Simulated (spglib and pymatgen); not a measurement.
```
CrSe2
1.0
    0.00000     5.02897     5.02897
    5.02897     0.00000     5.02897
    5.02897     5.02897     0.00000
Cr Se
4 8
Direct
  0.62500   0.62500   0.12500
  0.62500   0.12500   0.62500
  0.62500   0.62500   0.62500
  0.12500   0.62500   0.62500
  0.37688   0.37688   0.37688
  0.38064   0.87312   0.87312
  0.37688   0.37688   0.86936
  0.87312   0.38064   0.87312
  0.86936   0.37688   0.37688
  0.87312   0.87312   0.87312
  0.37688   0.86936   0.37688
  0.87312   0.87312   0.38064
```

Q: Give the reciprocal lattice vectors (with 2π) and the volume of the Brillouin zone.

A: rows in 1/Å:
```
-0.6247   0.6247   0.6247
 0.6247  -0.6247   0.6247
 0.6247   0.6247  -0.6247
```

Zone volume 0.9751 Å⁻³.

Q: Reduce the Γ-centred 4×4×4 Monkhorst–Pack mesh by symmetry and time reversal: how many points are left?

A: 8 of 64.

Structure: Materials Project mp-1399418, relaxed with DFT. By spglib and pymatgen, symprec 0.01 Å.
